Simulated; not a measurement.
# Static equation of state of random alloy of the zinc-blende GaP-InP line, x = 0.375 (64 atoms)

The cell holds 64 atoms: 20 Ga, 32 P and 12 In. Its edges and angles: a = 11.360 Å, b = 11.360 Å, c = 11.359 Å, α = 90.0°, β = 90.0°, γ = 90.0°. It derives from GaP (zinc-blende GaP-InP) and InP, repeated 2×2×2. The starting structure: Zinc-blende GaP-InP: 64 atoms, 12 of 32 Ga sites given to In at random, cell and internal coordinates interpolated linearly between the end members (Vegard's rule); not relaxed, displaced by a Gaussian of 0.02 Å. Lattice constants are starting values near those of PBE.

Calculated with an electronic-structure code: Kohn-Sham DFT, PBE, PAW (set soft_2), plane waves; cutoff 420 eV, Γ point, fixed occupations. Cell and atoms were relaxed first, to V0 = 22.904 Å³ an atom at a residual P0 = 0.001 GPa. The cell was then scaled evenly, and the atoms were relaxed at each volume.

| volume (Å³/atom) | pressure (GPa) |
| --- | --- |
| 20.614 | 9.407 |
| 21.530 | ? |
| 22.217 | 2.319 |
| 23.591 | -1.963 |
| 24.278 | -3.591 |

Task: Fit the third-order Birch–Murnaghan equation to the rows given and interpolate to the withheld row.

**Working.**

Take the Eulerian strain f = ½[(V0/V)^(2/3) − 1] and the normalised pressure F = (P − P0) / [3f(1 + 2f)^(5/2)]. The third-order Birch–Murnaghan equation is then the line F = B0 + (3/2)B0(B′ − 4) f, so u = f and v = F.

```
      u = f  v = F (GPa)
  0.0363831      72.2997
  0.0102567      71.6141
-0.00975657      70.4744
 -0.0190507      69.2578
```

With n = 4: mean u = 0.00445814, mean v = 70.9115, Σ(u − ū)² = 0.0018076, Σ(u − ū)(v − v̄) = 0.093482. Slope b = 0.093482 / 0.0018076 = 51.718; intercept a = v̄ − b ū = 70.681.

So B0 = a = 70.7 GPa and B′ = 4 + 2b/(3a) = 4.49. At the withheld volume f = 0.02106, F = a + b f = 71.77 GPa, and P = P0 + 3f(1 + 2f)^(5/2) F.

Prediction at 21.530: 5.027 GPa. The run gave 5.010 GPa, so the fit is high by 0.017 GPa (0.33 % of the value).

B′ = 4.5 lies in the range of 3 to 6 that is common for dense crystals. Among the rows given, the largest miss of the fit is at 20.614, by 0.034 GPa (0.26 % of the range of the table).

Limits: Static cells at zero temperature; the cell shape is held. The program notes that the SCF threshold of these relaxations is loose for the stress. Only the Γ point is sampled, in a cell whose shortest periodic width is 11 Å.

Measured cost of this study's runs, whether or not they are used above (PBE, In3Ga5P8, 64 atoms, k-mesh 1×1×1, cutoff 420 eV), all on 4 threads of Intel Xeon 6975P-C (Granite Rapids), shared host:

| run | runs | wall time |
| --- | --- | --- |
| SCF and DOS | 1 | 9.8 s |
| relaxation of atoms | 5 | 12 to 15 s each |

[Logs are printed without paths, hosts, clocks, repeated set-up lines and the standing remarks that a program may print on its own settings, such as how far it seeks lower states.]

[Hosts, paths, dates, database ids (printed as entryN), source tags and the programs' standing remarks are cut or masked in the printed files.]
